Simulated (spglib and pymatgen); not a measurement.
Simulated powder pattern, Co Kα, λ = 1.79026 Å (kinematic, ideal powder, no thermal factors, no anomalous dispersion; the 14 strongest lines at most, above 1 %, up to 2θ = 90°):

```tsv
2θ (°)	I/Imax (%)
19.83	83
25.86	23
26.02	48
28.89	69
32.03	100
33.41	38
33.54	71
34.68	66
39.92	25
40.28	23
43.44	24
45.59	22
50.18	27
55.06	25
```

Q: Pick the candidate that matches the pattern.
A. Zr5Sn3Se, P6₃/mcm (No. 193), a = b = 8.6222 Å, c = 6.0589 Å, α = β = 90.00°, γ = 120.00°
B. Sn(SeO3)2, P2₁/c (No. 14), a = 4.7977 Å, b = 8.5889 Å, c = 6.9877 Å, α = γ = 90.00°, β = 110.78°
C. SnSeS, P3m1 (No. 156), a = b = 3.7602 Å, c = 6.3640 Å, α = β = 90.00°, γ = 120.00°
D. K2SnO2, P-1 (No. 2), a = 7.1869 Å, b = 7.4595 Å, c = 9.8608 Å, α = 85.54°, β = 70.58°, γ = 61.44°

A: B, Sn(SeO3)2, P2₁/c (No. 14), a = 4.7977 Å, b = 8.5889 Å, c = 6.9877 Å, α = γ = 90.00°, β = 110.78°

Other candidates: Zr5Sn3Se, DFT-relaxed, Materials Project mp-1190294; SnSeS, DFT-relaxed, Materials Project mp-1218912; K2SnO2, DFT-relaxed, Materials Project mp-752692.

Coordinates from mp-555682 of the Materials Project (computed, not measured). Worked out with spglib and pymatgen to 0.01 Å.
